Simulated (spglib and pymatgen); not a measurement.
```cif
data_Co4Si4Tb2
_chemical_formula_sum 'Tb2 Co4 Si4'
_space_group_name_H-M_alt 'I4/mmm'
_space_group_IT_number 139
_space_group_name_Hall '-I 4 2'
_cell_length_a 3.85815
_cell_length_b 3.85815
_cell_length_c 9.72340
_cell_angle_alpha 90.000
_cell_angle_beta 90.000
_cell_angle_gamma 90.000
loop_
_atom_site_label
_atom_site_type_symbol
_atom_site_symmetry_multiplicity
_atom_site_Wyckoff_symbol
_atom_site_fract_x
_atom_site_fract_y
_atom_site_fract_z
_atom_site_occupancy
Tb1 Tb 2 a 0.00000 0.00000 0.00000 1
Co1 Co 4 d 0.00000 0.50000 0.25000 1
Si1 Si 4 e 0.00000 0.00000 0.37016 1
```

Question: Describe the stacking of atomic layers parallel to (100) and the surface mesh of an ideal cut.

Answer: Surface mesh 3.858 Å × 9.723 Å, angle 90.0°, area 37.51 Å². The stacking repeats (up to a lateral shift) every 1.929 Å. Layers (atoms within 0.1 Å grouped), per mesh:

```csv
layer,height (Å),atoms,gap to next (Å)
1,0.00,Co2 Si2 Tb,1.93
```

Structure: Materials Project mp-3292, relaxed with DFT. (spglib and pymatgen; tolerance 0.01 Å.)
